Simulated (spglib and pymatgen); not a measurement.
Space group P6₃/mmc (No. 194); a = b = 4.219 Å, c = 8.648 Å, α = β = 90.00°, γ = 120.00°

```
atom  site  symmetry       x       y       z
----  ----  --------  ------  ------  ------
Eu      2a      -3m.  0.0000  0.0000  0.0000
Zn      2c      -6m2  0.3333  0.6667  0.2500
Si      2d      -6m2  0.6667  0.3333  0.2500
```

### Question
Decompose the zone-centre vibrations into irreducible representations and say which are IR or Raman active.

### Answer
Point group 6/mmm, 6 atoms in the primitive cell, 18 modes. Γ = 2B1g + 2E2g + 3A2u + B2u + 3E1u + E2u. Acoustic: A2u + E1u. IR active: 2A2u + 2E1u. Raman active: 2E2g. Silent: 2B1g + B2u + E2u. (Labels as in phonopy's character tables, standard setting.)

Structure: Materials Project mp-21234, relaxed with DFT. Worked out with spglib and pymatgen to 0.01 Å.
